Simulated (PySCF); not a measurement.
Gas-phase reaction: 2 SiH2 + H3SiCCH + 2 C2H5 → 3 vinylsilane

Method: PySCF energies (xtb for GFN2) plus ideal-gas RRHO corrections (1 bar). † marks an energy on the PBE0/def2-TZVP geometry and frequencies; other levels use their own. 6-31G* has spherical d functions here. Open shells (unrestricted): C2H5 (multiplicity 2); the rest are closed-shell singlets. GFN2 has no spin-polarisation term. B3LYP is the form with VWN-RPA correlation.

```json
[
 {"level": "B3LYP/6-31G*", "ΔH°(298 K), kJ": "-689"},
 {"level": "B3LYP/def2-TZVP†", "ΔH°(298 K), kJ": "…"},
 {"level": "BLYP/def2-TZVP†", "ΔH°(298 K), kJ": "…"},
 {"level": "GFN2-xTB", "ΔH°(298 K), kJ": "…"},
 {"level": "M06-2X/def2-TZVP†", "ΔH°(298 K), kJ": "-723"},
 {"level": "PBE0/def2-QZVP†", "ΔH°(298 K), kJ": "-724"}
]
```

Question: What belongs in the gaps?

Answer: 
- B3LYP/def2-TZVP†, ΔH°(298 K), kJ: -694
- BLYP/def2-TZVP†, ΔH°(298 K), kJ: -675
- GFN2-xTB, ΔH°(298 K), kJ: -728
